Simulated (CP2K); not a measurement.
The C K edge of acetylacetaldehyde was computed by TDDFT (CP2K XAS_TDP, aug-cc-pVDZ, TDA) at these levels: PBEh(45%), PBEh(45%) + GW2X and PBEh(60%). The first three lines of C1 (bonded to C and 3 H) with a strength over 0.0015, energy in eV and strength:

| run | first | second | third |
| --- | --- | --- | --- |
| 1 | 290.08 (0.003) | 290.51 (0.005) | 291.25 (0.017) |
| 2 | 288.59 (0.015) | 289.25 (0.014) | 289.49 (0.019) |
| 3 | 283.63 (0.003) | 284.05 (0.005) | 284.79 (0.018) |

Which run is which?

Run 1: PBEh(45%) + GW2X (45 % exact exchange). Run 2: PBEh(60%) (60 % exact exchange). Run 3: PBEh(45%) (45 % exact exchange). Self-interaction lifts the core level, so the uncorrected lines rise with the share of exact exchange. The GW2X run keeps the spacings of its parent: 0.43 eV between the first two lines in run 1, 0.42 eV in run 3. Its shift is +6.45 eV, since the Kohn–Sham level at this share of exchange lies that far above the quasiparticle level.

Measured cost of this study's runs, whether or not they are used above (CP2K, core-level spectrum, C4H6O2, 12 atoms, basis aug-cc-pVDZ), all on 2 threads of Arm Neoverse V2, shared host:

| level | runs | wall time |
| --- | --- | --- |
| PBEh(45%), all-electron | 2 | 68 s to 1.8 min each |
| PBEh(60%), all-electron | 1 | 98 s |

[Hosts, paths, dates, database ids (printed as entryN), source tags and the programs' standing remarks are cut or masked in the printed files.]
